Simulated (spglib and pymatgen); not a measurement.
**Ca5Bi3: one structure**

Ca$_{5}$Bi$_{3}$: orthorhombic, a = 12.7891 Å, b = 9.7466 Å, c = 8.4565 Å, α = 90.00°, β = 90.00°, γ = 90.00°.

Problem. Give the spacings of the planes (-2 2 1) and (3 2 -1) and the angle between them.

Solution. d(-2 2 1) = 3.524 Å, d(3 2 -1) = 3.000 Å, angle between normals 95.2°; both lie in the zone [-4 1 -10].

Problem. Give the spacings of the planes (201) and (-2 3 1) and the angle between them.

Solution. d(201) = 5.100 Å, d(-2 3 1) = 2.740 Å, angle between normals 98.4°; both lie in the zone [-3 -4 6].

Problem. Compute d for (3 -2 0) and (-2 1 2) and their interplanar angle.

Solution. d(3 -2 0) = 3.209 Å, d(-2 1 2) = 3.316 Å, angle between normals 127.9°; both lie in the zone [-4 -6 -1].

Structure: Materials Project mp-27145, relaxed with DFT. By spglib and pymatgen, symprec 0.01 Å.
